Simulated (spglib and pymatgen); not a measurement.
Simulated powder pattern, Fe Kα, λ = 1.93735 Å (kinematic, ideal powder, no thermal factors, no anomalous dispersion; the 14 strongest lines at most, above 1 %, up to 2θ = 90°):

```tsv
2θ (°)	I/Imax (%)
16.76	15
29.94	33
30.22	13
31.75	28
33.82	100
34.87	17
35.99	33
36.91	22
38.10	19
39.36	25
42.24	17
44.10	14
55.88	27
58.65	13
```

To which candidate does the pattern belong?
A. K2GeTe4, P2₁/c (No. 14), a = 12.8013 Å, b = 8.6167 Å, c = 10.0530 Å, α = γ = 90.00°, β = 104.25°
B. CsSiTe3, Cc (No. 9), a = 8.5469 Å, b = 14.1960 Å, c = 13.5610 Å, α = γ = 90.00°, β = 100.64°
C. CsAlTe3, P2₁/c (No. 14), a = 8.2966 Å, b = 14.1270 Å, c = 7.2821 Å, α = γ = 90.00°, β = 103.92°
D. Cs2GeTe4, Pnma (No. 62), a = 12.8486 Å, b = 11.6811 Å, c = 7.7644 Å, α = β = γ = 90.00°

D, Cs2GeTe4, Pnma (No. 62), a = 12.8486 Å, b = 11.6811 Å, c = 7.7644 Å, α = β = γ = 90.00°

Other candidates: CsSiTe3, DFT-relaxed, Materials Project mp-570957; K2GeTe4, DFT-relaxed, Materials Project mp-28126; CsAlTe3, DFT-relaxed, Materials Project mp-1189272.

Coordinates from mp-662549 of the Materials Project (computed, not measured). Analysis: spglib and pymatgen, 0.01 Å.
